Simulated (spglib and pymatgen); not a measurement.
Space group I4/mmm (No. 139); a = b = 4.059 Å, c = 20.684 Å, α = β = γ = 90.00°

```
atom  site  symmetry       x       y       z
----  ----  --------  ------  ------  ------
Sr      4e       4mm  0.0000  0.0000  0.4187
Cu      2a     4/mmm  0.0000  0.0000  0.0000
I       4e       4mm  0.0000  0.0000  0.1665
O       4c      mmm.  0.0000  0.5000  0.0000
```

### Question
Decompose the zone-centre vibrations into irreducible representations and say which are IR or Raman active.

### Answer
Point group 4/mmm, 7 atoms in the primitive cell, 21 modes. Γ = 2A1g + 2Eg + 4A2u + B2u + 5Eu. Acoustic: A2u + Eu. IR active: 3A2u + 4Eu. Raman active: 2A1g + 2Eg. Silent: B2u. (Labels as in phonopy's character tables, standard setting.)

Coordinates from mp-549487 of the Materials Project (computed, not measured). Analysis: spglib and pymatgen, 0.01 Å.
